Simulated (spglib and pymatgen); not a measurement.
This cell was written in a non-standard basis with a shifted origin.

```cif
data_Al2CaN6Si2Sr
_chemical_formula_sum 'Al2 Ca1 N6 Si2 Sr1'
_space_group_name_H-M_alt 'P 1'
_space_group_IT_number 1
_cell_length_a 11.19018
_cell_length_b 9.93708
_cell_length_c 7.72476
_cell_angle_alpha 130.136
_cell_angle_beta 74.610
_cell_angle_gamma 152.627
loop_
_space_group_symop_operation_xyz
  'x, y, z'
loop_
_atom_site_label
_atom_site_type_symbol
_atom_site_fract_x
_atom_site_fract_y
_atom_site_fract_z
_atom_site_occupancy
Al1 Al 0.60654 0.33978 0.24893 1
Al2 Al 0.72295 0.41617 0.86745 1
Ca1 Ca 0.48743 0.50205 0.15912 1
N1 N 0.82703 0.77085 0.00466 1
N2 N 0.00645 0.62449 0.79259 1
N3 N 0.98767 0.34367 0.30068 1
N4 N 0.41379 0.88002 0.08329 1
N5 N 0.04953 0.87366 0.33862 1
N6 N 0.02328 0.09235 0.83370 1
Si1 Si 0.71984 0.76423 0.86954 1
Si2 Si 0.60188 0.98211 0.24885 1
Sr1 Sr 0.74825 0.13810 0.91677 1
```

Q: Find the space group, the conventional cell and the occupied Wyckoff positions.

A: Triclinic, point group 1, Pearson symbol aP12; the primitive cell holds 12 atoms. Sites, in one of the equivalent choices of origin:

Space group P1 (No. 1); a = 5.145 Å, b = 5.731 Å, c = 5.750 Å, α = 119.89°, β = 90.13°, γ = 90.14°

```csv
atom,site,symmetry,x,y,z
Sr,1a,1,0.9981,0.6788,0.6826
Ca,1a,1,0.4949,0.3035,0.3002
Al,1a,1,0.5242,0.0222,0.6714
Al,1a,1,0.0221,0.9821,0.3300
Si,1a,1,0.5197,0.6692,0.0243
Si,1a,1,0.0169,0.3333,0.9809
N,1a,1,0.4971,0.7552,0.7728
N,1a,1,0.9890,0.2328,0.2166
N,1a,1,0.8775,0.1131,0.6702
N,1a,1,0.8536,0.6449,0.1004
N,1a,1,0.3805,0.9070,0.3303
N,1a,1,0.3562,0.3580,0.9204
```

Coordinates from mp-1218409 of the Materials Project (computed, not measured). Worked out with spglib and pymatgen to 0.01 Å.
